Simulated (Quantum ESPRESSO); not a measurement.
Worked example: self-consistent single point of MgSe (I4mm, 2 atoms in the cell) in Quantum ESPRESSO.

Computed with PBE, SSSP 1.1.2 efficiency (PBE) pseudopotentials (plane waves; Quantum ESPRESSO).

```
MgSe
1.0
    0.00000     2.74365     2.74365
    2.74365     0.00000     2.74365
    2.74365     2.74365     0.00000
Mg Se
1 1
Cartesian
  0.00000   0.00000   0.05000
  2.74365   2.74365   2.74365
```

Reference input (self-consistent single point, DFT, PBE, plane waves, SSSP 1.1.2 efficiency (PBE) pseudopotentials): ecutwfc = 40 Ry; ecutrho = 320 Ry; occupations = smearing; smearing = fd; degauss = 0.00147 Ry; potentials = {Mg: Mg.pbe-n-kjpaw_psl.0.3.0.UPF, Se: Se_pbe_v1.uspp.F.UPF}; K_POINTS = automatic 8 8 8 0 0 0; conv_thr = 1e-08 Ry; mixing_beta = 0.3. This run's input differs from it in these lines:

```diff
@@ -29,3 +29,3 @@
 K_POINTS {automatic}
-8 8 8  0 0 0
+7 7 7  0 0 0
 CELL_PARAMETERS {bohr}
```

Output (repeated stretches shortened):

```
     Self-consistent Calculation

     iteration #  1     ecut=    40.00 Ry     beta= 0.30

     Threshold (ethr) on eigenvalues was too large:
     Diagonalizing with lowered threshold

     total energy              =     -77.40033666 Ry
     estimated scf accuracy    <       0.06717101 Ry

     iteration #  2     ecut=    40.00 Ry     beta= 0.30

     total energy              =     -77.39890031 Ry
     estimated scf accuracy    <       0.01537595 Ry

     iteration #  3     ecut=    40.00 Ry     beta= 0.30

     total energy              =     -77.40100105 Ry
     estimated scf accuracy    <       0.00128069 Ry

   [... 3 blocks of this kind left out ...]

     iteration #  7     ecut=    40.00 Ry     beta= 0.30

     total energy              =     -77.40128904 Ry
     estimated scf accuracy    <       0.00000003 Ry

     iteration #  8     ecut=    40.00 Ry     beta= 0.30
     End of self-consistent calculation

     the Fermi energy is     5.9364 ev

!    total energy              =     -77.40128908 Ry
     estimated scf accuracy    <          3.1E-09 Ry
     smearing contrib. (-TS)   =       0.00000000 Ry
     internal energy E=F+TS    =     -77.40128908 Ry

     convergence has been achieved in   8 iterations

     Forces acting on atoms (cartesian axes, Ry/au):

     atom    1 type  1   force =     0.00000000   -0.00000000   -0.00423600
     atom    2 type  2   force =    -0.00000000    0.00000000    0.00423600

     Total force =     0.005991     Total SCF correction =     0.000008

          total   stress  (Ry/bohr**3)                   (kbar)     P=        5.83
   0.00003441   0.00000000   0.00000000            5.06        0.00        0.00
   0.00000000   0.00003441   0.00000000            0.00        5.06        0.00
   0.00000000   0.00000000   0.00005011            0.00        0.00        7.37

   JOB DONE.
```

The run converged in 8 iterations. Against the reference run the free energy hardly moves (within 1 meV/atom), the pressure stays at 0.58 GPa, the largest force stays at 0.109 eV/Å and the gap on the mesh goes from 1.763 to 1.972 eV.

The starting cell has typed, rounded lattice constants, without a prior relaxation at this level. Its lattice was rescaled by up to half a per cent. One atom was moved a little off its site on purpose. Another mesh or the band path of this cell gives a smaller gap, so this value is not converged in the mesh.
